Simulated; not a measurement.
# Rh(111) / 1 layer Cu(111) / Rh(111): resistance against film thickness

Aim: what a thin film of another metal adds to the resistance, first Rh(111) / 1 layer Cu(111) / Rh(111).

Program: an electronic-structure code. Level of theory: plane-wave DFT, LDA, PAW files; ballistic transport by layer matching (Landauer), zero bias; PAW set soft_1, in the first sound run; inputs show where later runs differ. Results are calculated unless marked as measured.

Report form: the programs' logs are mostly left out.

## 1. Starting point

The cell holds 9 atoms: 8 Rh and 1 Cu. Cell: a = 2.689 Å, b = 2.689 Å, c = 19.451 Å, α = 90.0°, β = 90.0°, γ = 120.0°. It derives from Rh and Cu. Regions: lead, 8 atoms (8 Rh); films, 1 atom (1 Cu). The structure is stacked along c, and the current runs across the ab planes.

## 2. With 1 layer

The film is laid into the lead at the lead's in-plane lattice, and the cell closes on the lead's own image. The mesh across the current, 32×32, is finer than the density's, because channels open and close sharply across the zone. Energies from -1 to 1 eV in steps of 0.036 eV cover the slope of the Fermi function at 300 K, so the program can form a conductance.

input.yaml

```yaml
crystal:
  lattice:
    - [2.6891977995, 0.0, 0.0]
    - [-1.3445988998, 2.3289136102, 0.0]
    - [0.0, 0.0, 19.4514741548]
  atoms:
    - { symbol: Rh, position: [0.0, 0.0, 0.0564409872] }
    - { symbol: Rh, position: [0.3333333333, 0.6666666667, 0.1693229617] }
    - { symbol: Rh, position: [0.6666666667, 0.3333333333, 0.2822049362] }
    - { symbol: Rh, position: [0.0, 0.0, 0.3950869106] }
    - { symbol: Cu, position: [0.3333333333, 0.6666666667, 0.5] }
    - { symbol: Rh, position: [0.6666666667, 0.3333333333, 0.6049130894] }
    - { symbol: Rh, position: [0.0, 0.0, 0.7177950638] }
    - { symbol: Rh, position: [0.3333333333, 0.6666666667, 0.8306770383] }
    - { symbol: Rh, position: [0.6666666667, 0.3333333333, 0.9435590128] }
kpoints:
  mp_grid: { grid: [16, 16, 2] }
hamiltonian:
  xc: lda
  pseudopotentials: { kind: paw, paw: { folder: soft_1 }, xc_functional: pbe }
scf:
  occupations: { method: fermi_dirac, width: 0.1 }
output:
  transmission: { leads: [[0, 1]], kmesh: [32, 32], e_range: [-1.0, 1.0], de: 0.036 }
  write_potential: true
  write_density: true
  volumetric_format: npy
  elf: true
```

Started as:

```sh
$ dft run input.yaml --threads 4 --pin off --max-ram 8192MiB --backend cpu --events-out ev --progress --plain --runs-dir out
```

Wall time 2 min (4 threads of Arm Neoverse V1, shared host); peak memory 0.81 GiB.

Numbers from this step:

```
free energy                                                                : -56785.0485 eV
energy at zero smearing                                                    : -56784.8592 eV
Fermi energy                                                               : 21.42 eV
cell area                                                                  : 6.263 Å²
step of the lead's potential                                               : 9.1 meV
ballistic conductance of the lead                                          : 2.22e15 S/m²
estimated errors of the lead's conductance                                 : 0, 3, 0.2 % (band edges, k-mesh, distance from neutral)
lead conductance per cell                                                  : 1.796 G₀
conductance of the junction                                                : 1.31e15 S/m²
junction conductance per cell                                              : 1.057 G₀
estimated errors of the junction's conductance                             : 0.4, 1.2, 2.4, 5.4, 0.1 % (energy step, band edges, k-mesh, leads' steps, distance from neutral)
area resistance that the stack adds (contact term taken off, spin by spin) : 0.3147 fΩ m²
```

Per spin. Transmission, zone mean against energy, zero at the Fermi level:

```csv
energy (eV),"transmission, zone mean"
-1.000,0.910
-0.892,0.932
-0.820,0.931
-0.712,0.965
-0.640,0.998
-0.532,1.01
-0.424,1.02
-0.352,0.990
-0.244,1.02
-0.136,1.03
-0.064,1.04
0.008,1.07
0.044,1.05
0.116,1.04
0.224,1.04
0.332,1.00
0.404,0.936
0.512,0.816
0.620,0.643
0.692,0.565
0.800,0.522
0.872,0.506
0.980,0.521
```

Per spin. Open channels, zone mean, lead against energy, zero at the Fermi level:

```csv
energy (eV),"open channels, zone mean, lead"
-1.000,1.80
-0.928,1.76
-0.856,1.74
-0.784,1.69
-0.712,1.78
-0.676,1.73
-0.604,1.72
-0.532,1.73
-0.460,1.71
-0.388,1.66
-0.316,1.68
-0.244,1.70
-0.172,1.72
-0.100,1.75
-0.028,1.80
0.008,1.82
0.080,1.82
0.152,1.81
0.224,1.90
0.296,1.95
0.368,2.00
0.440,2.00
0.512,1.92
0.584,1.66
0.656,1.44
0.692,1.33
0.764,1.10
0.836,0.976
0.908,0.794
0.980,0.659
```

Transmission over k1 and k2. At 0.0080 eV from the Fermi level.

Ten even steps from '_' (0.00) to '@' (1.67), each cell a mean:
```
####++******++++++++++++**##**==%%##--##++--++++++++++++++--**==
==****++**%%##++++++++++++####****==****++__..==++++++++==__::**
****++####%%%%****##%%##****%%%%%%##++##**++====++**==++++--==++
++****##%%@@%%##**########****%%%%@@%%##**++++++++**----++++++++
++++++****##**####************########****++++++++++++++++++++++
++++++++####**######************####****####++++++++++++====++++
++++++++%%##******************************####**++++++++==__==++
****++++####********************************##%%**++++**++::::++
++**####********************************************####**++****
++**++##%%%%**##**************####************##**##%%%%++**--++
%%####++##@@**####************@@@@%%**********########@@##++**%%
####--++**%%@@######************%%%%**************##**@@%%##++==
==++++****%%##******************************************####**##
**++====******++**##**********************************##********
++++::__==++++++++**%%##******************************##%%++++++
++++++--==++++++++++**####****####************######**####++++++
++++++++**++++++++++++++******######**********######******++++++
++++++++==--==++++++++++**##%%@@####**************####@@####****
**++++==**==--**++==++++**##**##%%@@##**##%%%%%%****@@@@####****
++++..__==++++++++--....++****++**##%%##************##%%##++++##
++++**::==++++++++++++..++##--++%%==++##**++++++++++++##++****++
%%##==++**++++++++++++++****--%%%%##++****++++++++++++******--%%
```
Columns: k1 (b1) from -0.5 to 0.469; rows upwards: k2 (b2) from -0.5 to 0.469.

Open channels over k1 and k2. At 0.0080 eV from the Fermi level.

Ten even steps from '_' (0.00) to '@' (3.00), each cell a mean:
```
%%%%##**%%**------------++%%****@@%%****--::--------------::++**
==**##******++------------******##****==--__..------------__..==
++%%****@@@@%%@@**%%@@@@**%%@@%%@@##**%%**------++**==****------
--====**@@%%**%%**%%@@@@%%%%%%**%%%%%%**==--------====**==------
--------@@%%******##########********@@%%--------------****------
--------%%**%%************************%%****------------==------
--------@@@@@@************************##%%@@%%==----------__::--
====----%%%%@@****************************%%@@%%==----====....--
==%%++++@@**@@******************************##%%**%%****%%--++++
##******@@%%******************####****************%%%%##******##
@@%%%%**@@%%******************@@@@%%******************@@%%**%%@@
%%%%******%%####****************%%%%******************##@@******
==****==%%**##@@**%%********************************%%##@@****%%
++--::::**++----++##@@##****************************@@####----**
----..__----------**@@@@%%**************************@@@@@@------
------::------------==%%##%%************************@@##@@------
--------**==------------==%%%%************************%%%%------
--------==**--------------##@@####**##%%%%@@@@%%**##**##@@**----
==------****++**==------**%%**%%@@%%@@%%**@@@@%%**@@%%@@@@****%%
==--..__====--====--..__==++****########============######****##
##**==..--------------..--****##@@****##==------------**##**%%##
@@%%**--++--------------++==**@@@@%%**++**------------==##==**@@
```
Columns: k1 (b1) from -0.5 to 0.469; rows upwards: k2 (b2) from -0.5 to 0.469.

ELF in the ca plane at fractional y = 0.667, with atoms of Rh and Cu within 0.2 Å of it. It is the smooth field of the valence electrons, not physical close to the nuclei.

Ten even steps from '0' (0.15) to '9' (0.74), each cell a mean:
```
24411111111134311124421100011343211244211111
24411111111134311124421100011343211244211111
12211123311123211112211000001122111122111233
11111268741111100011111000001111000111112577
11111489951111100011220037101211000111213799
11111489951111100011220047101211000111113799
11111268741111100011110001001111000111112688
12211134311112211112211000001122111122111244
```
Columns run along c (16.0 Å, from fractional 0.04 to 0.86 of the cell), rows up along a (2.7 Å). Atoms in or near the plane, at fractional coordinates: Rh at (0.17, 0.33), Cu at (0.50, 0.33), Rh at (0.83, 0.33).

Valence density in the ca plane at fractional y = 0.667, with atoms of Rh and Cu within 0.2 Å of it. It is the smooth field of the valence electrons, not physical close to the nuclei.

Ten steps, logarithmic in the rise over the least value, from '0' (0 e/Å³) to '9' (45 e/Å³), each cell a mean:
```
23210001000123210123310000000233101233100011
23210001000123210123210000000233101233100011
12110123210012210012110012100122100122100132
01000245531001000001000255310011000011001455
00001367641000000000001489620000000000002576
00001367641000000000001489620000000000002576
01000256531001000001000256410010000011002455
12110123210012100012110012100121100122100233
```
Columns run along c (16.0 Å, from fractional 0.04 to 0.86 of the cell), rows up along a (2.7 Å). Atoms in or near the plane, at fractional coordinates: Rh at (0.17, 0.33), Cu at (0.50, 0.33), Rh at (0.83, 0.33).

Electrostatic potential energy in the ca plane at fractional y = 0.667, with atoms of Rh and Cu within 0.2 Å of it. With pseudopotentials it is smooth inside the atoms' cores, unlike the true potential.

Ten even steps from '0' (-50 eV) to '9' (24 eV), each cell a mean:
```
65689999999975689965689999999755899755899999
65689999999965689975689999999755899755899999
87799976689987799987799987899877899877899766
99999731269998999999999743589999999999998412
99999500038999999999998500279999999999996100
99999500038999999999998500279999999999996100
99999731259999999999999632589999999999997311
87799975689987899987799977899877999877899756
```
Columns run along c (16.0 Å, from fractional 0.04 to 0.86 of the cell; values clipped at the 3rd and 97th percentile), rows up along a (2.7 Å). Atoms in or near the plane, at fractional coordinates: Rh at (0.17, 0.33), Cu at (0.50, 0.33), Rh at (0.83, 0.33).

The lead's potential steps by 9.1 meV from period to period, small in itself. The program estimates the junction's conductance to 2.4 % from the k-mesh, 0.1 % from the leads' distance from neutral and 5.4 % from their steps.

By hand: 1/G − 1/G_lead = 1/1.307 − 1/2.221 = 0.315 fΩ m² with G in 10¹⁵ S/m².

## 3. With 3 layers, k-mesh 16×16×1, film layers 3

The stack now holds 3 film layers; the k-mesh follows the cell, and the energies span -0.27 to 0.27 eV.

System of this step: Rh(111) / 3 layers Cu(111) / Rh(111). The cell holds 12 atoms: 9 Rh and 3 Cu. Its edges and angles: a = 2.689 Å, b = 2.689 Å, c = 25.419 Å, α = 90.0°, β = 90.0°, γ = 120.0°. It derives from Rh and Cu. Regions: lead, 9 atoms (9 Rh); films, 3 atoms (3 Cu). The structure is stacked along c, and the current runs across the ab planes.

input.yaml

```yaml
crystal:
  lattice:
    - [2.6891977995, 0.0, 0.0]
    - [-1.3445988998, 2.3289136102, 0.0]
    - [0.0, 0.0, 25.4186103331]
  atoms:
    - { symbol: Rh, position: [0.0, 0.0, 0.0431912048] }
    - { symbol: Rh, position: [0.3333333333, 0.6666666667, 0.1295736144] }
    - { symbol: Rh, position: [0.6666666667, 0.3333333333, 0.215956024] }
    - { symbol: Rh, position: [0.0, 0.0, 0.3023384335] }
    - { symbol: Cu, position: [0.3333333333, 0.6666666667, 0.3826226906] }
    - { symbol: Cu, position: [0.6666666667, 0.3333333333, 0.4568087952] }
    - { symbol: Cu, position: [0.0, 0.0, 0.5309948998] }
    - { symbol: Rh, position: [0.3333333333, 0.6666666667, 0.6112791569] }
    - { symbol: Rh, position: [0.6666666667, 0.3333333333, 0.6976615665] }
    - { symbol: Rh, position: [0.0, 0.0, 0.784043976] }
    - { symbol: Rh, position: [0.3333333333, 0.6666666667, 0.8704263856] }
    - { symbol: Rh, position: [0.6666666667, 0.3333333333, 0.9568087952] }
kpoints:
  mp_grid: { grid: [16, 16, 1] }
hamiltonian:
  xc: lda
  pseudopotentials: { kind: paw, paw: { folder: soft_1 }, xc_functional: pbe }
scf:
  occupations: { method: fermi_dirac, width: 0.1 }
output:
  transmission:
    leads: [[0, 1]]
    kmesh: [32, 32]
    e_range: [-0.27, 0.27]
    de: 0.036
  write_potential: true
  write_density: true
  volumetric_format: npy
```

Run time: 62 s. Hardware: 4 threads; peak memory 0.91 GiB; 3.7 min of CPU time.

Numbers from this step:

| Property | Result |
| --- | --- |
| free energy | -76174.9700 eV |
| energy at zero smearing | -76174.7440 eV |
| Fermi energy | 20.65 eV |
| step of the lead's potential | 2.4 meV |
| conductance of the junction | 8.92e14 S/m² |
| junction conductance per cell | 0.7207 G₀ |
| estimated errors of the junction's conductance | 0.3, 0.2, 2.7, 0.6, 0.2 % (energy step, band edges, k-mesh, leads' steps, distance from neutral) |
| area resistance that the stack adds (contact term taken off, spin by spin) | 0.6717 fΩ m² |

Per spin. Table of transmission, zone mean by energy, zero at the Fermi level:

```csv
energy (eV),"transmission, zone mean"
-0.270,0.688
-0.234,0.702
-0.198,0.697
-0.162,0.681
-0.126,0.709
-0.090,0.709
-0.054,0.704
-0.018,0.720
0.018,0.729
0.054,0.727
0.090,0.728
0.126,0.712
0.162,0.710
0.198,0.719
0.234,0.717
0.270,0.706
```

The conductance of the junction is 8.9e14 S/m², 32 % under the 1.3e15 S/m² of the last finished run.

## 4. With 5 layers, k-mesh 16×16×1, film layers 5

The stack now holds 5 film layers; the k-mesh follows the cell, and the energies span -0.27 to 0.27 eV.

System of this step: Rh(111) / 5 layers Cu(111) / Rh(111). The cell holds 15 atoms: 10 Rh and 5 Cu. Cell: a = 2.689 Å, b = 2.689 Å, c = 31.386 Å, α = 90.0°, β = 90.0°, γ = 120.0°. It derives from Rh and Cu. Regions: lead, 10 atoms (10 Rh); films, 5 atoms (5 Cu). The structure is stacked along c, and the current runs across the ab planes.

input.yaml, the sections that differ from step 3:

```yaml
crystal:
  lattice:
    - [2.6891977995, 0.0, 0.0]
    - [-1.3445988998, 2.3289136102, 0.0]
    - [0.0, 0.0, 31.3857465114]
  atoms:
    - { symbol: Rh, position: [0.0, 0.0, 0.0349795855] }
    - { symbol: Rh, position: [0.3333333333, 0.6666666667, 0.1049387566] }
    - { symbol: Rh, position: [0.6666666667, 0.3333333333, 0.1748979276] }
    - { symbol: Rh, position: [0.0, 0.0, 0.2448570987] }
    - { symbol: Cu, position: [0.3333333333, 0.6666666667, 0.3098775132] }
    - { symbol: Cu, position: [0.6666666667, 0.3333333333, 0.3699591711] }
    - { symbol: Cu, position: [0.0, 0.0, 0.4300408289] }
    - { symbol: Cu, position: [0.3333333333, 0.6666666667, 0.4901224868] }
    - { symbol: Cu, position: [0.6666666667, 0.3333333333, 0.5502041447] }
    - { symbol: Rh, position: [0.0, 0.0, 0.6152245592] }
    - { symbol: Rh, position: [0.3333333333, 0.6666666667, 0.6851837303] }
    - { symbol: Rh, position: [0.6666666667, 0.3333333333, 0.7551429013] }
    - { symbol: Rh, position: [0.0, 0.0, 0.8251020724] }
    - { symbol: Rh, position: [0.3333333333, 0.6666666667, 0.8950612434] }
    - { symbol: Rh, position: [0.6666666667, 0.3333333333, 0.9650204145] }
# kpoints, hamiltonian, scf, output: as in step 3
```

Wall time 1.7 min (4 threads); peak memory 1.3 GiB.

This step gave:

* free energy: -95564.9217 eV
* energy at zero smearing: -95564.6684 eV
* Fermi energy: 20.19 eV
* step of the lead's potential: 0.4 meV
* lead conductance per cell: 1.797 G₀
* conductance of the junction: 9.20e14 S/m²
* junction conductance per cell: 0.7434 G₀
* estimated errors of the junction's conductance: 0.1, 0.3, 4.6, 0.7, 0 % (energy step, band edges, k-mesh, leads' steps, distance from neutral)
* area resistance that the stack adds (contact term taken off, spin by spin): 0.6375 fΩ m²

Per spin. Transmission, zone mean against energy, zero at the Fermi level:

```csv
energy (eV),"transmission, zone mean"
-0.270,0.676
-0.234,0.678
-0.198,0.681
-0.162,0.689
-0.126,0.718
-0.090,0.716
-0.054,0.741
-0.018,0.749
0.018,0.752
0.054,0.736
0.090,0.725
0.126,0.724
0.162,0.700
0.198,0.713
0.234,0.707
0.270,0.705
```

The conductance of the junction is 9.2e14 S/m², 3.2 % over the 8.9e14 S/m² of the last finished run, within the error estimates, leads' steps apart, of 2.7 and 4.6 %.

## 5. With 7 layers, k-mesh 16×16×1, film layers 7

The stack now holds 7 film layers; the k-mesh follows the cell, and the energies span -0.27 to 0.27 eV.

System of this step: Rh(111) / 7 layers Cu(111) / Rh(111). The cell holds 15 atoms: 8 Rh and 7 Cu. Its edges and angles: a = 2.689 Å, b = 2.689 Å, c = 30.766 Å, α = 90.0°, β = 90.0°, γ = 120.0°. It derives from Rh and Cu. Regions: lead, 8 atoms (8 Rh); films, 7 atoms (7 Cu). The structure is stacked along c, and the current runs across the ab planes.

input.yaml, the sections that differ from step 4:

```yaml
crystal:
  lattice:
    - [2.6891977995, 0.0, 0.0]
    - [-1.3445988998, 2.3289136102, 0.0]
    - [0.0, 0.0, 30.7657202635]
  atoms:
    - { symbol: Rh, position: [0.0, 0.0, 0.0356845344] }
    - { symbol: Rh, position: [0.3333333333, 0.6666666667, 0.1070536033] }
    - { symbol: Rh, position: [0.6666666667, 0.3333333333, 0.1784226722] }
    - { symbol: Rh, position: [0.0, 0.0, 0.2497917411] }
    - { symbol: Cu, position: [0.3333333333, 0.6666666667, 0.3161225219] }
    - { symbol: Cu, position: [0.6666666667, 0.3333333333, 0.3774150146] }
    - { symbol: Cu, position: [0.0, 0.0, 0.4387075073] }
    - { symbol: Cu, position: [0.3333333333, 0.6666666667, 0.5] }
    - { symbol: Cu, position: [0.6666666667, 0.3333333333, 0.5612924927] }
    - { symbol: Cu, position: [0.0, 0.0, 0.6225849854] }
    - { symbol: Cu, position: [0.3333333333, 0.6666666667, 0.6838774781] }
    - { symbol: Rh, position: [0.6666666667, 0.3333333333, 0.7502082589] }
    - { symbol: Rh, position: [0.0, 0.0, 0.8215773278] }
    - { symbol: Rh, position: [0.3333333333, 0.6666666667, 0.8929463967] }
    - { symbol: Rh, position: [0.6666666667, 0.3333333333, 0.9643154656] }
# kpoints, hamiltonian, scf, output: as in step 4
```

Wall time 1.9 min (4 threads); peak memory 1.3 GiB; 5.2 min of CPU time.

This step gave:

```
free energy                                                                : -96118.7732 eV
energy at zero smearing                                                    : -96118.5555 eV
Fermi energy                                                               : 19.40 eV
step of the lead's potential                                               : 8.1 meV
lead conductance per cell                                                  : 1.796 G₀
conductance of the junction                                                : 8.84e14 S/m²
junction conductance per cell                                              : 0.7150 G₀
estimated errors of the junction's conductance                             : 0.6, 0.4, 2.9, 2.9, 0.2 % (energy step, band edges, k-mesh, leads' steps, distance from neutral)
area resistance that the stack adds (contact term taken off, spin by spin) : 0.6804 fΩ m²
```

Per spin. Transmission, zone mean against energy, zero at the Fermi level:

```csv
energy (eV),"transmission, zone mean"
-0.270,0.702
-0.234,0.698
-0.198,0.694
-0.162,0.695
-0.126,0.678
-0.090,0.695
-0.054,0.708
-0.018,0.716
0.018,0.719
0.054,0.721
0.090,0.730
0.126,0.718
0.162,0.737
0.198,0.778
0.234,0.754
0.270,0.739
```

The conductance of the junction is 8.8e14 S/m², 3.8 % under the 9.2e14 S/m² of the last finished run, within the error estimates, leads' steps apart, of 4.6 and 2.9 %.

(Continued in part 2 of 2.)

[Logs are printed without paths, hosts, clocks, repeated set-up lines and the standing remarks that a program may print on its own settings, such as how far it seeks lower states.]

[Hosts, paths, dates, database ids (printed as entryN), source tags and the programs' standing remarks are cut or masked in the printed files.]
